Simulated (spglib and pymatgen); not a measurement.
```cif
data_Cr4S16Tl2V6
_chemical_formula_sum 'V6 Cr4 Tl2 S16'
_space_group_name_H-M_alt 'C2/m'
_space_group_IT_number 12
_space_group_name_Hall '-C 2y'
_cell_length_a 17.31318
_cell_length_b 3.35365
_cell_length_c 8.78428
_cell_angle_alpha 90.000
_cell_angle_beta 102.930
_cell_angle_gamma 90.000
loop_
_atom_site_label
_atom_site_type_symbol
_atom_site_symmetry_multiplicity
_atom_site_Wyckoff_symbol
_atom_site_fract_x
_atom_site_fract_y
_atom_site_fract_z
_atom_site_occupancy
V1 V 4 i 0.14630 0.00000 0.48683 1
V2 V 2 d 0.00000 0.50000 0.50000 1
Cr1 Cr 4 i 0.29547 0.50000 0.16902 1
Tl1 Tl 2 a 0.00000 0.00000 0.00000 1
S1 S 4 i 0.07155 0.00000 0.67048 1
S2 S 4 i 0.33009 0.00000 0.00833 1
S3 S 4 i 0.26201 0.00000 0.35142 1
S4 S 4 i 0.08586 0.50000 0.31843 1
```

Task: Decompose the zone-centre vibrations into irreducible representations and say which are IR or Raman active.

Result: Point group 2/m, 14 atoms in the primitive cell, 42 modes. Γ = 12Ag + 6Bg + 8Au + 16Bu. Acoustic: Au + 2Bu. IR active: 7Au + 14Bu. Raman active: 12Ag + 6Bg. Silent: none. (Labels as in phonopy's character tables, standard setting.)

The structure is the DFT-relaxed one (GGA, GGA+U or r2SCAN) of Materials Project entry mp-554140. Analysis: spglib and pymatgen, 0.01 Å.
